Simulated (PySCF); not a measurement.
B(AsH2)(H)(OMe) (CH₆AsBO), SMILES O(C)B[AsH2]. Atoms are numbered in the order given.

```xyz
10

B      0.4073     0.4736    -0.6092
As    -0.1938    -0.0412     1.2785
H     -1.6018    -0.4791     0.8850
H     -0.6124     1.3771     1.6581
H      1.1463     1.4223    -0.7756
O      0.0641    -0.3122    -1.6395
C      0.5094    -0.1066    -2.9702
H      1.0582    -0.9997    -3.3074
H     -0.3655     0.0331    -3.6239
H      1.1663     0.7758    -3.0440
```
Charge 0, spin multiplicity 1.

Coordinates come from a B3LYP-D3(BJ)/def2-SVP optimisation. The structure was generated by enumeration, and PubChem lists no compound with its InChIKey, so it may never have been made. One conformer was computed; it need not be the lowest.

Calculation: B3LYP-D3(BJ)/def2-SVP (PySCF 2.14.0).

Frequencies are harmonic and unscaled.

Computed vibrational spectrum:
```
mode  ν (cm⁻¹)  IR (km/mol)  Raman (Å⁴/amu)  depolarisation  moving atoms (share of kinetic energy)
----  --------  -----------  --------------  --------------  --------------------------------------
1          122          0.7             0.3            0.75                                  H 90 %
2          153          2.6             0.3            0.60          O 33 %, H 31 %, C 19 %, B 14 %
3          164          1.2             0.3            0.75                  H 57 %, B 19 %, O 16 %
4          191          1.7             0.8            0.71          H 34 %, B 24 %, O 22 %, C 14 %
5          301          5.0             4.8            0.12         O 30 %, C 29 %, As 22 %, H 16 %
6          534         12.1             5.8            0.74                          H 77 %, B 11 %
7          588         13.7            15.8            0.49                          H 79 %, B 13 %
8          742          9.6            15.9            0.57                          H 59 %, B 36 %
9          860          8.7             4.1            0.59                          H 64 %, B 32 %
10         992         13.5            28.1            0.59          H 53 %, C 20 %, O 17 %, B 10 %
11         997         87.0            21.8            0.69                  H 64 %, C 15 %, O 14 %
12        1110         14.1             3.2            0.58           H 70 %, C 11 %, B 10 %, O 9 %
13        1181          1.4             1.2            0.75                          H 76 %, C 19 %
14        1189         63.9             2.1            0.54                   H 69 %, C 16 %, B 8 %
15        1384        433.8             1.6            0.38          B 34 %, O 29 %, H 26 %, C 12 %
16        1467          4.0            20.5            0.75                                  H 97 %
17        1471          8.0            20.5            0.72                                  H 93 %
18        1494         74.3            10.2            0.65                  H 69 %, O 15 %, B 13 %
19        2186         80.5           199.1            0.14                                  H 99 %
20        2202         94.2           135.5            0.73                                  H 99 %
21        2547        150.7            90.5            0.26                           H 91 %, B 9 %
22        3022         58.2           161.1            0.01                                  H 98 %
23        3116         21.2            73.9            0.59                          H 90 %, C 10 %
24        3122         18.8           103.5            0.75                          H 90 %, C 10 %
```
